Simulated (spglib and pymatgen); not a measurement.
LaMgAg: one structure

LaMgAg: hexagonal, a = 7.8727 Å, b = 7.8727 Å, c = 4.3834 Å, α = 90.00°, β = 90.00°, γ = 120.00°.

**Question.** Compute d for (021) and (-1 1 0) and their interplanar angle.

**Answer.** d(021) = 2.691 Å, d(-1 1 0) = 6.818 Å, angle between normals 66.8°; both lie in the zone [-1 -1 2].

**Question.** Give the spacings of the planes (201) and (1 3 -1) and the angle between them.

**Answer.** d(201) = 2.691 Å, d(1 3 -1) = 1.736 Å, angle between normals 75.0°; both lie in the zone [-1 1 2].

**Question.** Compute d for (232) and (2 0 -1) and their interplanar angle.

**Answer.** d(232) = 1.273 Å, d(2 0 -1) = 2.691 Å, angle between normals 80.8°; both lie in the zone [-1 2 -2].

The structure is the DFT-relaxed one (GGA, GGA+U or r2SCAN) of Materials Project entry mp-1079843. By spglib and pymatgen, symprec 0.01 Å.
